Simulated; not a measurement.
Diatomic CoH+, multiplicity 4 (lowest of 2S+1 = 2, 4, 6 at CCSD(T)/def2-TZVPP on PBE0 minima; our sources give no spin for the ground state, which may be another). No spin–orbit coupling. Co is treated without relativity.

Seven points along R, fitted to fifth degree in 1/R; most abundant isotopes. In def2 and cc sets the state is the lowest found near the PBE0 minimum, followed along R.

Correlated levels freeze the inner cores; with def2 sets outer-core shells near the valence are correlated too.

Codes used: unnamed code (Gaussian orbitals).

Energies at CCSD/def2-QZVPP:

```csv
R (Å),E (hartree)
1.412601,-1382.30661575
1.450574,-1382.30854658
1.485509,-1382.30941475
1.525001,-1382.30948800
1.564493,-1382.30873222
1.610061,-1382.30699545
1.663223,-1382.30401502
```

Problem. With a reduced mass of 0.9909 u, find the minimum, the force constant and the constants.

Solution. A fifth-degree polynomial in 1/R puts the minimum at r_e = 1.5082 Å with force constant 248 N/m. Then ω_e = (1/2πc)√(k/μ) = 2059 cm⁻¹ and B_e = h/(8π²cμr_e²) = 7.479 cm⁻¹; the cubic and quartic terms give α_e = 0.17 and ω_e x_e = 33 cm⁻¹.

The program is a quantum-chemistry and plane-wave code.
